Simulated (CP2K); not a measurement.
The F K edge of trifluoromethylpyrazine was computed by TDDFT (CP2K XAS_TDP, aug-cc-pVDZ, TDA) at these levels: PBE, PBEh(45%) and PBEh(45%) + GW2X. The first three lines of F1 (bonded to C) with a strength over 0.0015, energy in eV and strength:

| run | first | second | third |
| --- | --- | --- | --- |
| 1 | 689.45 (0.014) | 690.33 (0.004) | 691.48 (0.015) |
| 2 | 662.55 (0.002) | 664.40 (0.002) | 665.61 (0.010) |
| 3 | 683.04 (0.015) | 683.92 (0.004) | 685.06 (0.015) |

Question: Which run is which?

Run 1: PBEh(45%) + GW2X (45 % exact exchange). Run 2: PBE (0 % exact exchange). Run 3: PBEh(45%) (45 % exact exchange). Self-interaction lifts the core level, so the uncorrected lines rise with the share of exact exchange. The GW2X run keeps the spacings of its parent: 0.88 eV between the first two lines in run 1, 0.88 eV in run 3. Its shift is +6.41 eV, since the Kohn–Sham level at this share of exchange lies that far above the quasiparticle level.

Wall times in the study that this comes from, which may hold more runs than are used here (CP2K, core-level spectrum, C5H3F3N2, 13 atoms, basis aug-cc-pVDZ), all on 2 threads of Arm Neoverse V2, shared host:

| level | runs | wall time |
| --- | --- | --- |
| PBEh(45%), all-electron | 2 | 50 s to 2.1 min each |
| PBE, all-electron | 1 | 72 s |

[Hosts, paths, dates, database ids (printed as entryN), source tags and the programs' standing remarks are cut or masked in the printed files.]
